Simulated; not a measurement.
Defect migration in KCaF3 (Pnma): F vacancy, charge state +1. Level of theory: PBE, PAW (plane waves to 420 eV).

Settings: 80 host sites, the relaxed PBE lattice, the Γ point alone, smearing 0.01 eV, spin-restricted, no image-charge correction. Static, classical nuclei. The charge state is imposed; whether it is stable for some Fermi level was not computed. Forms of the defect that were not tried may lie lower.

Image 5 of the converged band (one F atom jumps into the vacancy from a nearby F site), 0.17 eV above the start, with the true forces in eV/Å:

```xyz
79
Lattice="12.618 0.000 0.000 0.000 8.829 0.000 0.000 0.000 12.407" Properties=species:S:1:pos:R:3:forces:R:3 pbc="T T T"
K      0.163     2.227     3.132    0.0143   -0.0067    0.0119
K      0.264     2.209     8.988   -0.0004   -0.0010   -0.0156
K      6.512     2.197     3.049   -0.0112    0.0069    0.0032
K      6.557     2.216     9.200    0.0001    0.0040   -0.0090
K      6.076     6.659     3.160   -0.0224   -0.0186    0.0037
K      6.051     6.616     9.370   -0.0011   -0.0032   -0.0032
K     12.334     6.621     3.301    0.0027   -0.0055    0.0177
K     12.459     6.676     9.223    0.0004   -0.0111   -0.0073
K      2.978     6.626     6.181    0.0012   -0.0224   -0.0239
K      3.090     6.718    12.358    0.0084   -0.0075    0.0004
K      9.212     6.641     6.176   -0.0067   -0.0030   -0.0041
K      9.133     6.603    12.296   -0.0105   -0.0044   -0.0047
K      3.474     2.092     0.028    0.0084    0.0153    0.0095
K      3.423     2.213     6.258   -0.0024    0.0094   -0.0143
K      9.435     2.261     0.062   -0.0078   -0.0022   -0.0027
K      9.645     2.201     6.242   -0.0083    0.0022   -0.0018
Ca     0.030    -0.158     0.083   -0.0206   -0.0352   -0.0018
Ca     0.004    -0.009     6.166   -0.0075    0.0019   -0.0020
Ca     6.319    -0.005    -0.013    0.0048   -0.0073   -0.0056
Ca     6.319    -0.002     6.203    0.0006   -0.0071   -0.0059
Ca     3.156    -0.055     3.096   -0.0083    0.0017   -0.0104
Ca     3.136     0.046     9.290   -0.0051   -0.0009    0.0029
Ca     9.471     0.018     3.077    0.0066   -0.0039   -0.0026
Ca     9.489    -0.004     9.322   -0.0074   -0.0019    0.0017
Ca     3.108     4.313     3.076   -0.0404   -0.0175   -0.0640
Ca     3.106     4.428     9.307   -0.0014   -0.0045    0.0013
Ca     9.422     4.444     3.093    0.0103   -0.0069   -0.0052
Ca     9.460     4.404     9.293    0.0074   -0.0013    0.0072
Ca    -0.044     4.527     0.039    0.0124    0.0010    0.0185
Ca    -0.017     4.416     6.160   -0.0030   -0.0019    0.0050
Ca     6.249     4.407    -0.019    0.0029    0.0040   -0.0039
Ca     6.286     4.424     6.201   -0.0069    0.0012   -0.0169
F      1.802     4.048     7.478   -0.0088   -0.0026    0.0057
F      8.002     4.077     1.369    0.0098    0.0031   -0.0120
F      8.104     4.037     7.520   -0.0080    0.0069   -0.0019
F      4.440     4.727     4.869   -0.0125   -0.0198   -0.0431
F      4.450     4.809    11.080    0.0023   -0.0005   -0.0040
F     10.787     4.829     4.862    0.0032   -0.0031   -0.0012
F     10.776     4.591    11.154    0.0157   -0.0125    0.0039
F      1.230     4.657     4.267   -0.0022    0.0046    0.0207
F      1.225     4.762    10.607   -0.0034   -0.0301    0.0131
F      7.632     4.846     4.424    0.0038   -0.0024   -0.0020
F      7.655     4.794    10.634    0.0070   -0.0005    0.0023
F      4.823     3.928     1.683    0.0192   -0.0007    0.0011
F      4.933     4.073     8.004   -0.0041    0.0003   -0.0085
F     11.174     3.959     1.688    0.0079   -0.0364   -0.0119
F     11.279     4.078     7.974   -0.0047   -0.0009    0.0009
F      4.973     0.328     1.781   -0.0147   -0.0008   -0.0087
F      4.940     0.393     7.975    0.0017   -0.0017    0.0005
F     11.293     0.524     1.709   -0.0020    0.0149   -0.0148
F     11.307     0.299     7.995    0.0000   -0.0015    0.0001
F      1.324     8.455     4.371   -0.0040    0.0005   -0.0037
F      1.265     8.617    10.625   -0.0050   -0.0030    0.0021
F      7.690     8.450     4.427   -0.0036   -0.0050   -0.0049
F      7.699     8.392    10.649   -0.0020    0.0003   -0.0054
F      4.526     8.399     4.866   -0.0045   -0.0016   -0.0053
F      4.501     8.528    11.065   -0.0063   -0.0008   -0.0006
F     10.823     8.440     4.845    0.0057   -0.0017   -0.0005
F     10.864     8.581    11.156   -0.0137   -0.0097   -0.0053
F      1.896     0.235     1.218   -0.0415    0.0528    0.0008
F      1.803     0.393     7.493   -0.0050    0.0052    0.0018
F      8.102     0.353     1.319   -0.0031   -0.0002   -0.0053
F      8.131     0.355     7.540   -0.0052   -0.0072   -0.0068
F      6.154     2.208     5.710    0.0033   -0.0001    0.0041
F      6.240     2.198    11.871   -0.0002    0.0007   -0.0063
F     12.391     2.201     5.775   -0.0037    0.0012    0.0044
F     14.144     3.460    13.551    0.1991    0.2399    0.2010
F      0.259     6.585     0.645    0.0004   -0.0189    0.0119
F      0.233     6.614     6.607   -0.0033   -0.0068    0.0037
F      6.375     6.614     0.480   -0.0011   -0.0035    0.0002
F      6.451     6.624     6.737   -0.0077   -0.0039   -0.0079
F      3.276     6.525     2.582   -0.0139    0.0048   -0.0131
F      3.206     6.653     8.867   -0.0118   -0.0051    0.0041
F      9.689     6.645     2.509    0.0172   -0.0072   -0.0093
F      9.720     6.614     8.882    0.0037   -0.0064    0.0047
F      2.977     2.140     3.621    0.0034   -0.0127    0.0148
F      2.892     2.235     9.812   -0.0095    0.0004    0.0077
F      9.279     2.225     3.586   -0.0032   -0.0007   -0.0010
F      9.328     2.197     9.803   -0.0036   -0.0011   -0.0044
```
